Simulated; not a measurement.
Some atoms of an NVE trajectory of composition GaSi15, cell Ga4Si60, first heated far above this temperature, then brought to it, at a temperature that wasn't checked against the liquidus, so perhaps supercooled [in the run: it was liquid; mean temperature 1701 K (target 1800 K); density 2.65 g/cm³]; time step 2.0 fs, velocity Verlet. Method: PBE (plane waves, PAW). On the run's last frame a denser k-mesh moved the forces by 0.100 eV/Å rms, the static pressure by 0.06 GPa and the free energy by 13 meV/atom, which is about how far such values are converged.

| atom | mass (u) | x y z (Å) | v (Å/fs) | F (eV/Å) |
|---|---|---|---|---|
| Si1 | 28.085 | 4.48370 6.43487 1.46754 | 0.007969 -0.001374 0.004329 | 0.3530 -0.6543 -0.5817 |
| Si6 | 28.085 | -8.28048 0.82001 -2.88285 | -0.001668 -0.000977 -0.000820 | 0.2388 -0.5619 -0.1032 |
| Si15 | 28.085 | 0.30354 15.61322 -2.24642 | -0.005495 0.005037 0.002645 | 0.7710 -0.3896 0.4890 |
| Si21 | 28.085 | 17.88980 4.22209 6.98570 | 0.000778 -0.013017 -0.015187 | -1.0429 0.3646 0.8762 |
| Si22 | 28.085 | 1.14676 -7.79936 3.46755 | 0.003296 -0.006425 0.004502 | 0.2839 -0.5686 0.5174 |
| Si26 | 28.085 | -2.26604 7.28647 2.92418 | 0.003270 0.002667 -0.002390 | 0.4735 1.1638 -1.1039 |
| Si48 | 28.085 | -4.03342 -3.17281 -1.89715 | 0.003450 -0.001585 0.001840 | 1.1297 0.6984 -0.9322 |
| Ga61 | 69.723 | 6.68174 5.67305 -10.33004 | 0.000741 0.004963 -0.004940 | 0.0346 -0.6620 0.1610 |

### Question
Give their positions one step later.

### Answer
x' = x + vΔt + FΔt²/(2m), with 1 eV/(Å·u) = 0.0096485 Å/fs².
```tsv
atom	x' y' z' (Å)
Si1	4.49988 6.43167 1.47580
Si6	-8.28365 0.81767 -2.88456
Si15	0.29308 15.62302 -2.24079
Si21	17.89064 4.19630 6.95593
Si22	1.15355 -7.81260 3.47691
Si26	-2.25917 7.29260 2.91865
Si48	-4.02575 -3.17550 -1.89412
Ga61	6.68323 5.68280 -10.33988
```
